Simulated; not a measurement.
Input file for the program: R-wB97X-V/def2-TZVPP on C2H6BBr (SMILES CCBBr), a point of a torsion scan.

Input for the program:
```yaml
crystal:
  periodic: [false, false, false]
  atoms:
    - {symbol: C, position_ang: [-0.71650159, 0.85029217, -0.17278157]}
    - {symbol: C, position_ang: [-0.45610201, -0.65460545, -0.01246521]}
    - {symbol: B, position_ang: [-0.01328188, -1.20678857, 1.39199778]}
    - {symbol: Br, position_ang: [0.47780060, -0.09708324, 2.80326403]}
    - {symbol: H, position_ang: [-0.23228022, 1.42842042, 0.61152041]}
    - {symbol: H, position_ang: [-1.78358065, 1.05563883, -0.10095909]}
    - {symbol: H, position_ang: [-0.37163658, 1.21287583, -1.13714036]}
    - {symbol: H, position_ang: [0.36463774, -0.94051726, -0.68718172]}
    - {symbol: H, position_ang: [-1.31209979, -1.21887527, -0.39397657]}
    - {symbol: H, position_ang: [0.05676783, -2.36516851, 1.56883383]}
basis:
  gaussian:
    orbitals: def2-TZVPP
hamiltonian:
  xc: {name: wB97X-V}
scf: {lower_state_search: off}
```

The log:

```
WARN dft: RAYON_NUM_THREADS=1 ignored (pool sized by the plan → 1); use --threads N
Functional definition: wB97X-V
these checks for a lower state are left out or cut short: stability, starts, cluster_reference, orbital_swaps, neighbouring_geometries, increment
integrals: 0.19 GiB planned
1296 factors; their error is unknown
integrals: 0.23 GiB planned
301 factors; integrals over basis functions are off by at most 2.5e-5 eV
mean field: 1.64 GiB planned
mean field evaluation 1: about -72885.4253 eV, gradient 4.0e1 eV
mean field evaluation 2: about -72887.1153 eV, gradient 2.9e1 eV
mean field evaluation 4: about -72888.9898 eV, gradient 8.9e-1 eV
mean field evaluation 8: about -72889.2622 eV, gradient 5.9e-1 eV
mean field evaluation 16: about -72889.2626 eV, gradient 3.2e-5 eV
mean field -72889.26264541 eV, -2678.6309961020 hartree, gradient 3.7e-6 eV, S^2 0.000000; 0 other end points of the search recorded, 0 dependent functions left out
reference -72889.26264345 eV, -2678.6309960302 hartree; 29, 29 occupied and 196, 196 virtual orbitals, 1296 factors
Total energy: -72889.26264345 eV, -2678.6309960302 hartree
Checks for a lower state left out: stability, starts, cluster_reference, orbital_swaps, neighbouring_geometries, increment
```

The run converged.

Cost: about 7 core-seconds (a rough figure).
